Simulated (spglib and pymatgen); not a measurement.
Space group P6₃/mcm (No. 193); a = b = 9.0391 Å, c = 6.5069 Å, α = β = 90.00°, γ = 120.00°

```
atom  site  symmetry       x       y       z
----  ----  --------  ------  ------  ------
Lu      4d       3.2  0.3333  0.6667  0.0000
Lu      6g       m2m  0.2894  0.2894  0.2500
In      2b      -3.m  0.0000  0.0000  0.0000
In      6g       m2m  0.3731  0.3731  0.7500
```

Describe the stacking of atomic layers parallel to (110) and the surface mesh of an ideal cut.

Surface mesh 6.507 Å × 15.656 Å, angle 90.0°, area 101.87 Å². The stacking repeats (up to a lateral shift) every 4.520 Å. Layers (atoms within 0.1 Å grouped), per mesh:

```json
[
 {"layer": "1", "height (Å)": "0.00", "atoms": "Lu4 In2", "gap to next (Å)": "1.15"},
 {"layer": "2", "height (Å)": "1.15", "atoms": "In", "gap to next (Å)": "0.16"},
 {"layer": "3", "height (Å)": "1.31", "atoms": "Lu2", "gap to next (Å)": "0.38"},
 {"layer": "4", "height (Å)": "1.69", "atoms": "In2", "gap to next (Å)": "0.22"},
 {"layer": "5", "height (Å)": "1.90", "atoms": "Lu", "gap to next (Å)": "0.71"},
 {"layer": "6", "height (Å)": "2.62", "atoms": "Lu", "gap to next (Å)": "0.22"},
 {"layer": "7", "height (Å)": "2.83", "atoms": "In2", "gap to next (Å)": "0.38"},
 {"layer": "8", "height (Å)": "3.21", "atoms": "Lu2", "gap to next (Å)": "0.16"},
 {"layer": "9", "height (Å)": "3.37", "atoms": "In", "gap to next (Å)": "1.15"}
]
```

The structure is the DFT-relaxed one (GGA, GGA+U or r2SCAN) of Materials Project entry mp-1210556. (spglib and pymatgen; tolerance 0.01 Å.)
